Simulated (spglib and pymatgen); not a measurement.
```cif
data_Ce3Ga
_chemical_formula_sum 'Ce3 Ga1'
_space_group_name_H-M_alt 'Pm-3m'
_space_group_IT_number 221
_space_group_name_Hall '-P 4 2 3'
_cell_length_a 4.69551
_cell_length_b 4.69551
_cell_length_c 4.69551
_cell_angle_alpha 90.000
_cell_angle_beta 90.000
_cell_angle_gamma 90.000
loop_
_atom_site_label
_atom_site_type_symbol
_atom_site_symmetry_multiplicity
_atom_site_Wyckoff_symbol
_atom_site_fract_x
_atom_site_fract_y
_atom_site_fract_z
_atom_site_occupancy
Ce1 Ce 3 c 0.00000 0.50000 0.50000 1
Ga1 Ga 1 a 0.00000 0.00000 0.00000 1
```

Problem. How many optical modes are there at Γ, of which symmetry, and which show in IR and Raman spectra?

Solution. Point group m-3m, 4 atoms in the primitive cell, 12 modes. Γ = 3T1u + T2u. Acoustic: T1u. IR active: 2T1u. Raman active: none. Silent: T2u. (Labels as in phonopy's character tables, standard setting.)

Coordinates from mp-19920 of the Materials Project (computed, not measured). By spglib and pymatgen, symprec 0.01 Å.
